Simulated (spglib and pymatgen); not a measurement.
A powder of TiMnO3 is trigonal.

Simulated powder pattern, Ag Kα, λ = 0.560885 Å (kinematic, ideal powder, no thermal factors, no anomalous dispersion; the 18 strongest lines at most, above 1 %, up to 2θ = 30°):

```
2θ (°)  I/Imax (%)
------  ----------
8.56            16
11.78          100
12.44           68
14.29           21
15.12          4.2
17.17           50
18.79           35
20.08           16
21.26           40
21.63           36
23.69          7.5
24.57          2.5
24.58         10.0
25.03           10
26.85           10
27.64          4.1
27.75           12
28.80          6.0
```

### Question
What lattice and cell parameters give these lines?

### Answer
Centring R, a = b = 5.177 Å, c = 13.784 Å, α = β = 90.00°, γ = 120.00°. Lines: 8.56° (0 1 -1 2), 11.78° (1 0 -1 4), 12.44° (1 1 -2 0), 14.29° (1 1 -2 3), 15.12° (2 0 -2 2), 17.17° (0 2 -2 4), 18.79° (1 1 -2 6), 20.08° (0 1 -1 8), 21.26° (2 1 -3 4), 21.63° (3 0 -3 0), 23.69° (2 0 -2 8), 24.57° (1 1 -2 9), 24.58° (1 0 -1 10), 25.03° (2 2 -4 0), 26.85° (1 2 -3 8), 27.64° (0 2 -2 10), 27.75° (1 3 -4 4), 28.80° (2 2 -4 6). The structure behind the pattern has space group R3c, hexagonal axes (No. 161); the lines alone need not fix it.

Structure: Materials Project mp-19376, relaxed with DFT. Worked out with spglib and pymatgen to 0.01 Å.
